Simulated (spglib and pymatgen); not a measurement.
Space group P-1 (No. 2); a = 9.1210 Å, b = 9.2542 Å, c = 11.2334 Å, α = 105.71°, β = 104.14°, γ = 92.78°

```
atom  site  symmetry       x       y       z
----  ----  --------  ------  ------  ------
Rb      2i         1  0.5666  0.4832  0.2498
Rb      2i         1  0.7359  0.0167  0.0406
Rb      2i         1  0.1020  0.7405  0.5193
Rb      2i         1  0.1191  0.6815  0.1203
Mn      2i         1  0.3508  0.1373  0.4258
As      2i         1  0.4531  0.1114  0.7266
As      2i         1  0.1337  0.3126  0.2445
S       2i         1  0.4857  0.7410  0.0823
S       2i         1  0.5268  0.1210  0.2728
S       2i         1  0.2305  0.1325  0.6120
S       2i         1  0.0955  0.0765  0.2459
S       2i         1  0.0714  0.5793  0.7592
S       2i         1  0.6035  0.1651  0.6151
S       2i         1  0.2148  0.3309  0.0848
S       2i         1  0.3097  0.4125  0.4240
```

Task: Generate every atomic position in the conventional cell.

Result: 30 atoms, in fractional coordinates:

| atom | x | y | z |
|---|---|---|---|
| Rb | 0.4334 | 0.5168 | 0.7502 |
| Rb | 0.5666 | 0.4832 | 0.2498 |
| Rb | 0.2641 | 0.9833 | 0.9594 |
| Rb | 0.7359 | 0.0167 | 0.0406 |
| Rb | 0.1020 | 0.7405 | 0.5193 |
| Rb | 0.8980 | 0.2595 | 0.4807 |
| Rb | 0.1191 | 0.6815 | 0.1203 |
| Rb | 0.8809 | 0.3185 | 0.8797 |
| Mn | 0.3508 | 0.1373 | 0.4258 |
| Mn | 0.6492 | 0.8627 | 0.5742 |
| As | 0.4531 | 0.1114 | 0.7266 |
| As | 0.5469 | 0.8886 | 0.2734 |
| As | 0.1337 | 0.3126 | 0.2445 |
| As | 0.8663 | 0.6874 | 0.7555 |
| S | 0.4857 | 0.7410 | 0.0823 |
| S | 0.5143 | 0.2590 | 0.9177 |
| S | 0.4732 | 0.8790 | 0.7272 |
| S | 0.5268 | 0.1210 | 0.2728 |
| S | 0.2305 | 0.1325 | 0.6120 |
| S | 0.7695 | 0.8675 | 0.3880 |
| S | 0.0955 | 0.0765 | 0.2459 |
| S | 0.9045 | 0.9235 | 0.7541 |
| S | 0.0714 | 0.5793 | 0.7592 |
| S | 0.9286 | 0.4207 | 0.2408 |
| S | 0.3965 | 0.8349 | 0.3849 |
| S | 0.6035 | 0.1651 | 0.6151 |
| S | 0.2148 | 0.3309 | 0.0848 |
| S | 0.7852 | 0.6691 | 0.9152 |
| S | 0.3097 | 0.4125 | 0.4240 |
| S | 0.6903 | 0.5875 | 0.5760 |

Coordinates from mp-1219636 of the Materials Project (computed, not measured). (spglib and pymatgen; tolerance 0.01 Å.)
